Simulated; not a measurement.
# GaP (F-43m): the host for defect calculations

Before any defect goes in: GaP (F-43m) at rest, and how it screens a charge.

Main program and level: unnamed code; plane-wave PAW DFT, r2SCAN; relaxation of the host's cell and atoms; PAW set soft_1, in the first sound run; inputs show where later runs differ.

Report form: the programs' logs are mostly left out.

**1. The starting structure**

The structure is cubic, space group F-43m (No. 216). Conventional cell: a = 5.452 Å, b = 5.452 Å, c = 5.452 Å, α = 90.00°, β = 90.00°, γ = 90.00°. Ga has 4 P at 2.36 Å nearest. Nearest to P lie 4 Ga at 2.36 Å. Farther neighbours are not listed.

**2. Host cell relaxation**

Cell and atoms are relaxed together, until forces and stress fall under their thresholds.

The input, cell/input.yaml:

```yaml
crystal:
  lattice:
    - [0.0, 2.7258125, 2.7258125]
    - [2.7258125, 0.0, 2.7258125]
    - [2.7258125, 2.7258125, 0.0]
  atoms:
    - { symbol: Ga, position: [0.0, 0.0, 0.0] }
    - { symbol: P, position: [0.75, 0.75, 0.75] }
basis:
  ecutwfc: 500
  xc_grid: 2
hamiltonian:
  xc: r2scan
  pseudopotentials: { kind: paw, paw: { folder: soft_1 } }
kpoints:
  mp_grid: { grid: [9, 9, 9] }
scf:
  occupations: { method: fixed }
  max_iter: 100
relax:
  f_tol: 0.005
  max_steps: 60
  cell: {}
output:
  forces: true
  stress: true
checkpoint:
  write: "../cell.run"
  compress: false
  write_wavefunctions: false
  write_every: 100000
```

The run is started by

```sh
dft run input.yaml --threads 32 --pin off --max-ram 84787MiB --backend cuda --events-out ev --progress --plain --runs-dir out --max-vram 78GiB
```

It took 1.3 s on 1 × NVIDIA GB200 with 32 threads of Arm Neoverse V2, shared host; peak memory 1.1 GiB; 3.9 s of CPU time.

Little changed from the start: no atom moved by 0.005 Å and no cell edge by 0.1 %.

This step gave:

```yaml
pressure: 0.006220 GPa
```

**3. Dielectric tensors of the host**

The response to a uniform electric field gives the electronic dielectric tensor.

This step: plane-wave PAW DFPT, PBEsol; dielectric tensors, Born charges and zone-centre modes of the host; PAW set soft_1.

The input, eps/input.yaml:

```yaml
crystal:
  lattice:
    - [0.0, 2.7258125, 2.7258125]
    - [2.7258125, 0.0, 2.7258125]
    - [2.7258125, 2.7258125, 0.0]
  atoms:
    - { symbol: Ga, position: [0.0, 0.0, 0.0] }
    - { symbol: P, position: [0.75, 0.75, 0.75] }
basis:
  ecutwfc: 420
hamiltonian:
  xc: pbesol
  pseudopotentials: { kind: paw, paw: { folder: soft_1 }, xc_functional: pbe }
kpoints:
  mp_grid: { grid: [8, 8, 8] }
scf:
  occupations: { method: fixed }
  max_iter: 100
phonons:
  method: dfpt
  dielectric: true
  rigid_motions: translations
```

Run time: 6.7 s. Hardware: 1 × NVIDIA GB200 with 32 threads; peak memory 1.4 GiB.

Electronic dielectric tensor:

```
10.68  0.00  0.00
 0.00 10.68  0.00
 0.00  0.00 10.68
```

Static dielectric tensor:

```
12.72  0.00  0.00
 0.00 12.72  0.00
 0.00  0.00 12.72
```

The electronic dielectric tensor is isotropic, 10.68. The static dielectric tensor is isotropic, 12.72.

**4. Host on a dense mesh**

This step: plane-wave PAW DFT, r2SCAN; single point of the defect-free host, a test of the k-point sampling; PAW set soft_1.

The input, dense/input.yaml:

```yaml
crystal:
  lattice:
    - [0.0, 2.7258125, 2.7258125]
    - [2.7258125, 0.0, 2.7258125]
    - [2.7258125, 2.7258125, 0.0]
  atoms:
    - { symbol: Ga, position: [0.0, 0.0, 0.0] }
    - { symbol: P, position: [0.75, 0.75, 0.75] }
basis:
  ecutwfc: 500
  xc_grid: 2
hamiltonian:
  xc: r2scan
  pseudopotentials: { kind: paw, paw: { folder: soft_1 } }
kpoints:
  mp_grid: { grid: [9, 9, 9] }
scf:
  occupations: { method: fermi_dirac, width: 0.01 }
  max_iter: 100
  lower_state_search: "off"
checkpoint:
  write: "../dense.run"
  compress: false
  write_wavefunctions: false
  write_every: 100000
```

The job ended after 1.7 s (1 × NVIDIA GB200 with 32 threads; peak memory 0.95 GiB).

**5. Defect free supercell at the zone centre**

The supercell is run at the zone centre, to see how far that sampling misses the dense mesh.

System of this step: GaP (F-43m). The cell holds 54 atoms: 27 Ga and 27 P. Cell: a = 11.565 Å, b = 11.565 Å, c = 11.565 Å, α = 60.0°, β = 60.0°, γ = 60.0°.

The input, pristine.sampling_gamma/input.yaml:

```yaml
crystal:
  lattice:
    - [0.0, 8.1774375, 8.1774375]
    - [8.1774375, 0.0, 8.1774375]
    - [8.1774375, 8.1774375, 0.0]
  atoms:
    - { symbol: Ga, position: [0.0, 0.0, 0.0] }
    - { symbol: P, position: [0.25, 0.25, 0.25] }
    - { symbol: Ga, position: [0.0, 0.0, 0.3333333333] }
    - { symbol: P, position: [0.25, 0.25, 0.5833333333] }
    - { symbol: Ga, position: [0.0, 0.0, 0.6666666667] }
    - { symbol: P, position: [0.25, 0.25, 0.9166666667] }
    - { symbol: Ga, position: [0.0, 0.3333333333, 0.0] }
    - { symbol: P, position: [0.25, 0.5833333333, 0.25] }
[... 42 atom lines left out ...]
    - { symbol: Ga, position: [0.6666666667, 0.6666666667, 0.3333333333] }
    - { symbol: P, position: [0.9166666667, 0.9166666667, 0.5833333333] }
    - { symbol: Ga, position: [0.6666666667, 0.6666666667, 0.6666666667] }
    - { symbol: P, position: [0.9166666667, 0.9166666667, 0.9166666667] }
basis:
  ecutwfc: 500
  xc_grid: 2
hamiltonian:
  xc: r2scan
  pseudopotentials: { kind: paw, paw: { folder: soft_1 } }
kpoints:
  mp_grid: { grid: [1, 1, 1] }
scf:
  occupations: { method: fermi_dirac, width: 0.01 }
  max_iter: 100
  lower_state_search: "off"
checkpoint:
  write: "../pristine.sampling_gamma.run"
  compress: false
  write_wavefunctions: false
  write_every: 100000
```

Elapsed: 1.7 s, on 1 × NVIDIA GB200 with 32 threads; peak memory 1.1 GiB.

**6. Defect free supercell at the quarter point**

The supercell is run at one point off the zone centre, to see how far that sampling misses the dense mesh.

pristine.sampling_quarter/input.yaml, as its differences from pristine.sampling_gamma/input.yaml of step 5:

```diff
@@ -67,3 +67,3 @@
 kpoints:
-  mp_grid: { grid: [1, 1, 1] }
+  mp_grid: { grid: [1, 1, 1], shift: [0.25, 0.25, 0.25] }
 scf:
@@ -73,3 +73,3 @@
 checkpoint:
-  write: "../pristine.sampling_gamma.run"
+  write: "../pristine.sampling_quarter.run"
   compress: false
```

The job ended after 2.2 s (1 × NVIDIA GB200 with 32 threads; peak memory 1.4 GiB; 3.6 s of CPU time).

**7. Summary of results**

| Item | Value |
| --- | --- |
| primitive cell vectors, lengths | 3.855, 3.855, 3.855 Å |
| electronic dielectric constant | 10.68 |
| static dielectric constant | 12.72 |
| gap on the k-mesh of the response run (PBEsol) | 1.52 eV |
| energy an atom at the zone centre alone less that on the dense mesh | 0.242 eV |
| energy an atom at one point at (¼, ¼, ¼) less that on the dense mesh | 0.112 eV |

**Reading.** The k-mesh can miss the band edges, so this gap is an upper bound at this level. All at zero temperature.

[Logs are printed without paths, hosts, clocks, repeated set-up lines and the standing remarks that a program may print on its own settings, such as how far it seeks lower states.]

[Hosts, paths, dates, database ids (printed as entryN), source tags and the programs' standing remarks are cut or masked in the printed files.]

[Runs of the host that timed out are not shown.]

[For some hosts the program warned that the k-mesh of the response run may be too coarse for force constants and the static dielectric constant; such warnings are not always shown.]

[The program warned that the k-mesh of a response run behind this text may be too coarse: force constants, and the static dielectric constant and all else formed from them, are not shown converged.]
